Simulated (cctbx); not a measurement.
**A crystallographic session in cctbx: NaCuS2**

Library: cctbx 2025.11. The data are simulated by the first script.

## 1. Simulate the data

run.py:

```python
from cctbx import adptbx, crystal, miller, sgtbx, xray
from cctbx.array_family import flex
from iotbx.shelx import hklf
from scitbx import matrix
import scitbx.random

cs = crystal.symmetry(unit_cell=(6.627, 6.674, 8.652, 82.36, 87.44, 75.29), space_group_symbol='Hall: -P 1')  # P-1
atoms = [  # label, site, U (iso, or U11 U22 U33 U12 U13 U23 in A^2), occupancy
    ("Cu1", (0.3861, 0.0493, 0.2739), (0.0153, 0.0201, 0.0228, -0.0027, -0.0022, -0.0091), 1),
    ("Cu2", (0.8874, 0.0468, 0.2756), (0.0150, 0.0182, 0.0146, -0.0051, 0.0000, -0.0065), 1),
    ("S1", (0.0718, 0.2865, 0.2203), (0.0294, 0.0205, 0.0212, -0.0156, 0.0070, -0.0024), 1),
    ("S2", (0.3099, 0.1815, 0.6701), (0.0215, 0.0153, 0.0223, -0.0010, -0.0014, -0.0043), 1),
    ("S3", (0.5774, 0.2832, 0.2231), (0.0212, 0.0285, 0.0166, 0.0046, 0.0016, -0.0039), 1),
    ("S4", (0.822, 0.1798, 0.6782), (0.0104, 0.0108, 0.0126, 0.0005, -0.0006, -0.0032), 1),
    ("Na1", (0.2364, 0.6018, 0.0605), (0.0238, 0.0303, 0.0185, -0.0061, 0.0011, -0.0019), 1),
    ("Na2", (0.5, 0.5, 0.5), (0.0274, 0.0244, 0.0192, -0.0103, -0.0019, -0.0024), 1),
    ("Na3", (0, 0.5, 0.5), (0.0247, 0.0185, 0.0193, -0.0072, 0.0007, 0.0024), 1),
]
xs = xray.structure(crystal_symmetry=cs)
for label, site, u, occ in atoms:
    u = adptbx.u_cif_as_u_star(cs.unit_cell(), u) if isinstance(u, tuple) else u
    xs.add_scatterer(xray.scatterer(label, site=site, u=u, occupancy=occ))
xs.set_inelastic_form_factors(0.71073, "sasaki")
xs.show_summary()
p1 = xs.expand_to_p1()
ms = miller.build_set(p1, anomalous_flag=True, d_min=0.8)
flex.set_random_seed(312060)
scitbx.random.set_random_seed(312060)
ms = ms.select(flex.random_double(ms.size()) < 0.95)
i = ms.structure_factors_from_scatterers(p1, algorithm="direct").f_calc().as_intensity_array().data()
i = i * 70000 / flex.max(i)
sig = flex.sqrt(i + flex.pow2(0.02 * i) + 8 ** 2)
noise = scitbx.random.variate(scitbx.random.normal_distribution())(i.size())
data = ms.array(data=i + sig * noise, sigmas=sig).set_observation_type_xray_intensity()
with open("data.hkl", "w") as f:
    data.export_as_shelx_hklf(f)
print("reflections written:", data.size(), " <I/sigma> = %.1f" % flex.mean(data.data() / data.sigmas()))
for h, a, b in list(data.sort("data"))[:12]:
    print("%4d%4d%4d %9.1f %7.1f" % (h + (a, b)))
```

```console
$ python run.py
```

```text
Number of scatterers: 9
At special positions: 2
Unit cell: (6.627, 6.674, 8.652, 82.36, 87.44, 75.29)
Space group: P -1 (No. 2)
reflections written: 2870  <I/sigma> = 15.0
   2  -1   1   69262.7  1424.8
  -2   1  -1   68638.0  1424.8
   2   3   2   62385.4  1224.1
  -2  -3  -2   59596.9  1224.1
   0   1   2   56514.3  1130.2
   0  -1  -2   53941.0  1130.2
   2   2  -1   51157.2  1056.6
  -2  -2   1   50809.0  1056.6
   0   0  -2   46139.5   949.0
   0   0   2   45610.9   949.0
   0   1   3   40114.1   838.5
   0  -1  -3   39442.7   838.5
```

Run time: 0.27 s on 1 thread of Arm Neoverse V2 (shared host), peak memory 0.07 GiB.

## 2. Symmetry

run.py:

```python
from cctbx import crystal, sgtbx, statistics
from cctbx.array_family import flex
from iotbx.shelx import hklf

p1 = crystal.symmetry(unit_cell=(6.627, 6.674, 8.652, 82.36, 87.44, 75.29), space_group_symbol="P 1")
raw = hklf.reader(file_name="data.hkl").as_miller_arrays(crystal_symmetry=p1, anomalous=True)[0]
print(raw.size(), "reflections to d = %.3f A" % raw.d_min())
isig = raw.data() / raw.sigmas()
print("centring   violations  <I/sigma> of those")
best = "P"
for c in "ABCIRF":
    a = raw.customized_copy(space_group_info=sgtbx.space_group_info("Hall: %s 1" % c)).sys_absent_flags().data()
    m = flex.mean(isig.select(a))
    print("%5s %10d of %5d %8.1f" % (c, (isig.select(a) > 4).count(True), a.count(True), m))
    if (isig.select(a) > 4).count(True) < 0.01 * a.count(True):
        best = c
raw = raw.select(~raw.customized_copy(space_group_info=sgtbx.space_group_info("Hall: %s 1" % best)).sys_absent_flags().data())
isig = raw.data() / raw.sigmas()
rows = []
for s in sgtbx.space_group_symbol_iterator():
    g = sgtbx.space_group(s)
    if g.conventional_centring_type_symbol() != best or not g.is_compatible_unit_cell(p1.unit_cell(), 1e-3, 0.02):
        continue
    rows.append((s, g))
print("Laue class    unique    Rint  (classes that these axes allow; Friedel mates merged)")
rint = {}
for s, g in rows:
    laue = g.build_derived_patterson_group()
    key = laue.type().hall_symbol()
    if key not in rint:
        m = raw.customized_copy(space_group_info=laue.info(), anomalous_flag=False).merge_equivalents()
        rint[key] = m.r_int()
        print("%-14s %6d %7.3f" % (laue.type().lookup_symbol(), m.array().size(), m.r_int()))
floor = min(rint.values())
good = [(s, g) for s, g in rows if rint[g.build_derived_patterson_group().type().hall_symbol()] < 2 * floor + 0.03]
top = max(g.build_derived_patterson_group().order_z() for s, g in good)
print("space group    extra absences  I>4sigma  <I/sigma>")
for s, g in good:
    laue = g.build_derived_patterson_group()
    if laue.order_z() != top:
        continue
    a = raw.customized_copy(space_group_info=g.info()).sys_absent_flags().data()
    a &= ~raw.customized_copy(space_group_info=laue.info()).sys_absent_flags().data()
    bad = (isig.select(a) > 4).count(True)
    if bad <= 0.03 * a.count(True):
        print("%-16s %8d %10d %9s  %s" % (s.universal_hermann_mauguin(), a.count(True), bad, "%.1f" % flex.mean(isig.select(a)) if a.count(True) else "-", "centric" if g.is_centric() else "acentric"))
laue = max(good, key=lambda t: t[1].build_derived_patterson_group().order_z())[1].build_derived_patterson_group()
f = raw.customized_copy(space_group_info=laue.info(), anomalous_flag=False).merge_equivalents().array().eliminate_sys_absent().f_sq_as_f()
f.set_observation_type_xray_amplitude()
bins = max(3, min(8, f.size() // 12))
f.setup_binner(n_bins=bins)
w = statistics.wilson_plot(f, {e: n / laue.order_z() for e, n in {'Cu': 4.0, 'S': 8.0, 'Na': 4.0}.items()}, e_statistics=True)
print("Wilson B = %.2f A^2   <|E^2-1|> = %.3f (0.968 centric, 0.736 acentric)   E^2>4: %.1f %%" % (w.wilson_b, w.mean_e_sq_minus_1, w.percent_e_sq_gt_2))
print("shell (A)         n   <I/sigma>")
m = raw.customized_copy(space_group_info=laue.info(), anomalous_flag=False).merge_equivalents().array().eliminate_sys_absent()
for b in m.setup_binner(n_bins=bins).range_used():
    sel = m.binner().selection(b)
    print("%5.2f - %4.2f %6d %8.1f" % (min(m.binner().bin_d_range(b)[0] if m.binner().bin_d_range(b)[0] > 0 else 99, 99), m.binner().bin_d_range(b)[1], sel.count(True), flex.mean((m.data() / m.sigmas()).select(sel))))
```

```console
$ python run.py
```

```text
2870 reflections to d = 0.800 A
centring   violations  <I/sigma> of those
    A        981 of  1440     15.0
    B        975 of  1431     14.9
    C        988 of  1435     15.1
    I        979 of  1443     15.0
    R       1299 of  1910     15.0
    F       1472 of  2153     15.0
Laue class    unique    Rint  (classes that these axes allow; Friedel mates merged)
P -1             1501   0.015
space group    extra absences  I>4sigma  <I/sigma>
P 1                     0          0         -  acentric
P -1                    0          0         -  centric
Wilson B = 1.28 A^2   <|E^2-1|> = 1.369 (0.968 centric, 0.736 acentric)   E^2>4: 9.3 %
shell (A)         n   <I/sigma>
 8.58 - 1.60    186     28.0
 1.60 - 1.27    189     20.3
 1.27 - 1.11    172     19.9
 1.11 - 1.01    203     18.8
 1.01 - 0.94    178     20.2
 0.94 - 0.88    187     15.1
 0.88 - 0.84    184     12.2
 0.84 - 0.80    202     15.0
```

Time: 0.27 s.

## 3. Patterson map

run.py:

```python
from cctbx import crystal, maptbx
from iotbx.shelx import hklf

cs = crystal.symmetry(unit_cell=(6.627, 6.674, 8.652, 82.36, 87.44, 75.29), space_group_symbol='Hall: -P 1')  # P-1
raw = hklf.reader(file_name="data.hkl").as_miller_arrays(crystal_symmetry=cs, anomalous=True)[0]
merged = raw.eliminate_sys_absent().merge_equivalents()
fo2 = merged.array().set_observation_type_xray_intensity()
f = fo2.average_bijvoet_mates().f_sq_as_f()
pm = f.patterson_map(symmetry_flags=maptbx.use_space_group_symmetry, sharpening=False, resolution_factor=0.25)
peaks = pm.peak_search(parameters=maptbx.peak_search_parameters(min_distance_sym_equiv=0.4, max_clusters=14)).all()
top = peaks.heights()[0]
print("Patterson group", f.patterson_symmetry().space_group_info())
print("      u       v       w   height  length (A)")
for x, h in zip(peaks.sites(), peaks.heights()):
    y = [t - round(t) for t in x]
    print("%7.3f %7.3f %7.3f %8.1f %8.2f" % (x + (1000 * h / top, cs.unit_cell().length(y))))
```

```console
$ python run.py
```

```text
Patterson group P -1
      u       v       w   height  length (A)
  0.000   0.000   0.000   1000.0     0.00
  0.500   0.000   0.000    954.0     3.31
  0.197   0.231   0.949    588.3     2.25
  0.303   0.769   0.051    587.8     2.22
  0.232   0.902   0.450    468.3     4.16
  0.269   0.098   0.550    466.5     4.25
  0.071   0.867   0.601    298.2     3.66
  0.429   0.132   0.399    294.8     4.87
  0.038   0.669   0.503    273.8     5.06
  0.462   0.331   0.497    272.1     6.32
  0.374   0.550   0.778    269.6     4.02
  0.125   0.450   0.222    266.2     4.04
  0.179   0.315   0.831    133.4     2.87
  0.323   0.684   0.169    132.9     2.88
```

Time: 0.27 s.

## 4. Charge flipping

run.py:

```python
import itertools
from cctbx import crystal, maptbx
from cctbx.array_family import flex
from iotbx.shelx import hklf
from smtbx.ab_initio import charge_flipping as cf

cs = crystal.symmetry(unit_cell=(6.627, 6.674, 8.652, 82.36, 87.44, 75.29), space_group_symbol='Hall: -P 1')  # P-1
raw = hklf.reader(file_name="data.hkl").as_miller_arrays(crystal_symmetry=cs, anomalous=True)[0]
merged = raw.eliminate_sys_absent().merge_equivalents()
fo2 = merged.array().set_observation_type_xray_intensity()
f = fo2.average_bijvoet_mates().f_sq_as_f().resolution_filter(d_min=0.8)
p1 = f.expand_to_p1()
work = p1
flex.set_random_seed(468)
it = cf.weak_reflection_improved_iterator(delta=None, weak_reflection_fraction=0.2)
it.start(work, phases=flex.random_double(p1.size()) * 6.2832, f_000=0)
it.delta = 1.1 * it.rho_map.sigma()
print("cycle      R  skewness")
for n, st in enumerate(itertools.islice(it, 200)):
    if n % 16 == 0:
        print("%5d %6.3f %8.2f" % (n, st.r1_factor(), st.rho_map.skewness()))
rho = p1.phase_transfer(it.f_calc).fft_map().apply_volume_scaling()
polish = cf.low_density_elimination_iterator(constant_rho_c=rho.sigma())
polish.start(f_obs=p1, phases=it.f_calc, f_000=0)
for _ in range(8):
    next(polish)
print("origin shift          correlation  skewness")
maps = []
for fc, shift, cc in itertools.islice(cf.f_calc_symmetrisations(f, polish.f_calc, 0), 4):
    m = f.phase_transfer(fc).fft_map(symmetry_flags=maptbx.use_space_group_symmetry, resolution_factor=0.25).apply_sigma_scaling()
    maps.append((m.skewness(), cc, m))
    print("%6.3f %6.3f %6.3f %10.3f %9.2f" % (tuple(shift) + (cc, m.skewness())))
skew, cc, m = max((t for t in maps if t[1] > maps[0][1] - 0.04), key=lambda t: t[0])
print("taken: symmetry correlation %.3f, skewness %.2f" % (cc, skew))
peaks = m.peak_search(parameters=maptbx.peak_search_parameters(min_distance_sym_equiv=0.9, max_clusters=14)).all()
sps = cs.special_position_settings(min_distance_sym_equiv=0.5)
print("peak      x       y       z  mult  height/sigma")
for k, (x, h) in enumerate(zip(peaks.sites(), peaks.heights())):
    ss = sps.site_symmetry(x)
    print("Q%-3d %7.4f %7.4f %7.4f %4d %8.1f" % ((k + 1,) + tuple(t % 1 for t in ss.exact_site()) + (ss.multiplicity(), h)))
```

```console
$ python run.py
```

```text
cycle      R  skewness
    0  0.629     0.46
   16  0.335     5.69
   32  0.267     5.51
   48  0.243     5.39
   64  0.248     5.41
   80  0.237     5.27
   96  0.230     5.29
  112  0.227     5.24
  128  0.234     5.24
  144  0.232     5.23
  160  0.233     5.19
  176  0.234     5.20
  192  0.247     5.24
origin shift          correlation  skewness
 0.369  0.093  0.264      0.914      2.08
 0.226  0.240  0.227      0.914      2.28
 0.476  0.240  0.227      0.914      2.27
 0.325  0.367  0.173      0.899      2.23
taken: symmetry correlation 0.914, skewness 2.28
peak      x       y       z  mult  height/sigma
Q1    0.3479  0.2360  0.5459    2      8.8
Q2    0.5000  0.5000  0.5000    1      8.6
Q3    0.0000  0.5000  0.5000    1      8.0
Q4    0.0855  0.1207  0.9927    2      7.9
Q5    0.1451  0.7633  0.4522    2      7.7
Q6    0.3902  0.8802  0.0382    2      7.6
Q7    0.1611  0.9882  0.6145    2      7.4
Q8    0.3319  0.0150  0.3821    2      5.2
Q9    0.4709  0.7175  0.0597    2      5.2
Q10   0.0286  0.2834  0.9392    2      4.9
Q11   0.1980  0.6055  0.7450    2      4.5
Q12   0.4298  0.7981  0.6995    2      4.4
Q13   0.3264  0.0567  0.9769    2      4.4
Q14   0.3042  0.3829  0.2599    2      4.2
```

Time: 0.39 s.

## 5. Refinement (model from the peaks)

run.py:

```python
import math
from cctbx import adptbx, crystal, maptbx, sgtbx, xray
from cctbx.array_family import flex
from cctbx.xray import observations
from iotbx.shelx import hklf
from scitbx.lstbx import normal_eqns_solving
from smtbx import absolute_structure, utils
from smtbx.refinement import constraints, least_squares

cs = crystal.symmetry(unit_cell=(6.627, 6.674, 8.652, 82.36, 87.44, 75.29), space_group_symbol='Hall: -P 1')  # P-1
atoms = [  # label, site, U (iso, or U11 U22 U33 U12 U13 U23 in A^2), occupancy
    ("Cu1", (0.3479, 0.236, 0.5459), 0.0200, 1),
    ("Cu2", (0.5, 0.5, 0.5), 0.0200, 1),
    ("Cu3", (0, 0.5, 0.5), 0.0200, 1),
    ("Na1", (0.0855, 0.1207, 0.9927), 0.0200, 1),
    ("Na2", (0.1451, 0.7633, 0.4522), 0.0200, 1),
    ("S1", (0.3902, 0.8802, 0.0382), 0.0200, 1),
    ("S2", (0.1611, 0.9882, 0.6145), 0.0200, 1),
    ("S3", (0.3319, 0.015, 0.3821), 0.0200, 1),
    ("S4", (0.198, 0.6055, 0.745), 0.0200, 1),
]
xs = xray.structure(crystal_symmetry=cs)
for label, site, u, occ in atoms:
    u = adptbx.u_cif_as_u_star(cs.unit_cell(), u) if isinstance(u, tuple) else u
    xs.add_scatterer(xray.scatterer(label, site=site, u=u, occupancy=occ))
xs.set_inelastic_form_factors(0.71073, "sasaki")
raw = hklf.reader(file_name="data.hkl").as_miller_arrays(crystal_symmetry=cs, anomalous=True)[0]
merged = raw.eliminate_sys_absent().merge_equivalents()
fo2 = merged.array().set_observation_type_xray_intensity()
print("Rint %.3f, %d unique reflections to %.2f A" % (merged.r_int(), fo2.size(), fo2.d_min()))
for sc in xs.scatterers():
    sc.flags.set_grad_site(True)
    sc.flags.set_grad_u_aniso(sc.flags.use_u_aniso())
    sc.flags.set_grad_u_iso(sc.flags.use_u_iso())
obs = fo2.as_xray_observations()
extra = {}
rep = constraints.reparametrisation(xs, [], utils.connectivity_table(xs), **extra)
ls = least_squares.crystallographic_ls(obs, rep, weighting_scheme=least_squares.mainstream_shelx_weighting(a=0, b=0))
print("cycle     R1     wR2    GooF  max shift (A)")
for cycle in range(6):
    ls.build_up()
    r1, wr2, goof = ls.r1_factor(cutoff_factor=2)[0], ls.wR2(), ls.goof()
    old = xs.sites_cart()
    normal_eqns_solving.levenberg_marquardt_iterations(ls, n_max_iterations=3, tau=0.0001, step_threshold=1e-7)
    big = flex.max((xs.sites_cart() - old).norms())
    print("%4d %7.4f %7.4f %7.3f %9.5f" % (cycle + 1, r1, wr2, goof, big))
    ls.build_up(objective_only=True)
    if abs(ls.wR2() - wr2) < 5e-5 and big < 5e-4:
        break
ls.build_up()
print("final R1 %.4f wR2 %.4f GooF %.3f  parameters %d  data/parameter %.1f" % (ls.r1_factor(cutoff_factor=2)[0], ls.wR2(), ls.goof(), ls.n_parameters, fo2.size() / ls.n_parameters))
cov = ls.covariance_matrix_and_annotations()
su = dict(zip(cov.annotations, (math.sqrt(max(v, 0)) for v in cov.matrix.matrix_packed_u_diagonal())))
a2 = cs.unit_cell().reciprocal_parameters()[0] ** -2
print("atom        x        y        z      Ueq    occ   su(xyz)  su(Uiso or U11)")
for sc in xs.scatterers():
    s = max(su.get(sc.label + k, 0) for k in (".x", ".y", ".z"))
    npd = "" if sc.is_positive_definite_u(cs.unit_cell()) else "  NPD"
    print("%-5s %8.5f %8.5f %8.5f %8.4f %6.3f %8.5f %7.4f%s" % ((sc.label,) + sc.site + (sc.u_iso_or_equiv(cs.unit_cell()), sc.occupancy, s, su.get(sc.label + ".uiso", su.get(sc.label + ".u11", 0) * a2), npd)))
fo = fo2.f_sq_as_f()
fc = fo.structure_factors_from_scatterers(xs, algorithm="direct").f_calc()
diff = fo.f_obs_minus_f_calc(1 / math.sqrt(ls.scale_factor()), fc).average_bijvoet_mates()
m = diff.fft_map(symmetry_flags=maptbx.use_space_group_symmetry, resolution_factor=0.25).apply_volume_scaling()
print("difference map: max %.2f min %.2f rms %.2f" % (m.statistics().max(), m.statistics().min(), m.statistics().sigma()))
peaks = m.peak_search(parameters=maptbx.peak_search_parameters(min_distance_sym_equiv=0.6, max_clusters=5)).all()
near = xs.closest_distances(peaks.sites(), distance_cutoff=4)
sps = cs.special_position_settings(min_distance_sym_equiv=0.5)
for k, (x, h) in enumerate(zip(peaks.sites(), peaks.heights())):
    ss = sps.site_symmetry(x)
    print("Q%-3d %7.4f %7.4f %7.4f %4d %7.2f  %.2f A from %s" % ((k + 1,) + tuple(t % 1 for t in ss.exact_site()) + (ss.multiplicity(), h, near.smallest_distances[k], xs.scatterers()[near.i_seqs[k]].label)))
```

```console
$ python run.py
```

```text
Rint 0.015, 1501 unique reflections to 0.80 A
cycle     R1     wR2    GooF  max shift (A)
   1  0.7622  0.9540  25.839   0.23950
   2  0.7723  0.9596  25.991   0.16590
   3  0.6845  0.9208  24.939   0.15740
   4  0.6801  0.9197  24.908   0.18444
   5  0.6846  0.9228  24.994   0.33207
   6  0.6745  0.9183  24.872   0.16196
final R1 0.6652 wR2 0.9126 GooF 24.716  parameters 30  data/parameter 50.0
atom        x        y        z      Ueq    occ   su(xyz)  su(Uiso or U11)
Cu1    0.37327  0.23297  0.53657   0.0001  1.000  0.00285  0.0038
Cu2    0.50000  0.50000  0.50000   0.0512  1.000  0.00000  0.0122
Cu3    0.00000  0.50000  0.50000   0.0675  1.000  0.00000  0.0157
Na1    0.09098  0.12676  0.97575   0.0001  1.000  0.00738  0.0096
Na2    0.12077  0.76916  0.46301   0.0001  1.000  0.00884  0.0083
S1     0.40455  0.87724  0.02451   0.0001  1.000  0.00444  0.0063
S2     0.17925  1.00093  0.58906   0.0001  1.000  0.00508  0.0061
S3     0.31595 -0.00351  0.41315   0.0001  1.000  0.00498  0.0061
S4     0.14929  0.75056  0.70680   0.2211  1.000  0.03896  0.0896
difference map: max 121.87 min -49.84 rms 10.46
Q1    0.1074  0.1195  0.9761    2  123.68  0.11 A from Na1
Q2    0.3928  0.8813  0.0229    2  116.78  0.08 A from S1
Q3    0.1211  0.7727  0.4657    2  116.42  0.04 A from Na2
Q4    0.3792  0.2268  0.5330    2  112.72  0.06 A from Cu1
Q5    0.1716  0.0021  0.5870    2   95.80  0.05 A from S2
```

Time: 0.75 s.

Figures of merit this high mean that the model is still wrong or incomplete.

## 6. Charge flipping

run.py, as its changes from the last script of this kind:

```diff
@@ -13,2 +13,3 @@
-work = p1
-flex.set_random_seed(468)
+p1.setup_binner_counting_sorted(reflections_per_bin=max(40, p1.size() // 12))
+work = p1.array(data=p1.data() / p1.amplitude_quasi_normalisations().data())
+flex.set_random_seed(469)
@@ -19,2 +20,2 @@
-for n, st in enumerate(itertools.islice(it, 200)):
-    if n % 16 == 0:
+for n, st in enumerate(itertools.islice(it, 400)):
+    if n % 33 == 0:
```

```console
$ python run.py
```

```text
cycle      R  skewness
    0  0.622     0.18
   33  0.558     1.75
   66  0.506     3.61
   99  0.510     3.69
  132  0.515     3.47
  165  0.527     3.50
  198  0.516     3.62
  231  0.504     3.49
  264  0.518     3.53
  297  0.505     3.43
  330  0.513     3.40
  363  0.524     3.56
  396  0.512     3.18
origin shift          correlation  skewness
 0.094  0.440  0.345      0.943      2.76
 0.344  0.440  0.345      0.943      2.76
 0.192  0.047  0.312      0.928      2.73
-0.004  0.318  0.371      0.927      2.41
taken: symmetry correlation 0.943, skewness 2.76
peak      x       y       z  mult  height/sigma
Q1    0.2226  0.8633  0.6973    2     10.6
Q2    0.2816  0.1366  0.3022    2     10.3
Q3    0.0074  0.0285  0.7501    2      9.4
Q4    0.5061  0.0291  0.7506    2      8.7
Q5    0.0225  0.6370  0.7531    2      8.2
Q6    0.1959  0.2619  0.6985    2      7.2
Q7    0.3076  0.7374  0.3027    2      7.1
Q8    0.4778  0.3623  0.2482    2      6.9
Q9    0.3616  0.7697  0.8203    2      5.1
Q10   0.0895  0.9025  0.3610    2      4.2
Q11   0.4185  0.0964  0.6409    2      3.8
Q12   0.1360  0.2300  0.1782    2      3.8
Q13   0.3584  0.8935  0.2880    2      3.5
Q14   0.2111  0.9466  0.2930    2      3.3
```

Run time: 0.48 s on 1 thread of Arm Neoverse V2, on a shared host, peak memory 0.07 GiB.

[Logs are printed without paths, hosts, clocks, repeated set-up lines and the standing remarks that a program may print on its own settings, such as how far it seeks lower states.]
